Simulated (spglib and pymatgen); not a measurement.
**ZnIr: one structure**

Space group P-6m2 (No. 187); a = b = 2.7772 Å, c = 4.1639 Å, α = β = 90.00°, γ = 120.00°

| atom | site | symmetry | x | y | z |
|---|---|---|---|---|---|
| Zn | 1f | -6m2 | 0.6667 | 0.3333 | 0.5000 |
| Ir | 1a | -6m2 | 0.0000 | 0.0000 | 0.0000 |

**Question.** Which reflections appear in the electron diffraction pattern down [101]?

**Answer.** one of each Friedel pair, out to 0.96 1/Å (kinematic intensities, thin crystal, no double diffraction; above 0.5 % of the strongest):

```
hkl      g (1/Å)  d (Å)  I (%)
-------  -------  -----  -----
010        0.416  2.405     54
1 0 -1     0.480  2.083    100
1 -1 -1    0.480  2.083    100
1 1 -1     0.759  1.317    6.6
1 -2 -1    0.759  1.317    6.6
020        0.832  1.203     16
2 -1 -2    0.866  1.155     42
2 0 -2     0.960  1.041     11
2 -2 -2    0.960  1.041     11
```

Structure: Materials Project mp-1206819, relaxed with DFT. Worked out with spglib and pymatgen to 0.01 Å.
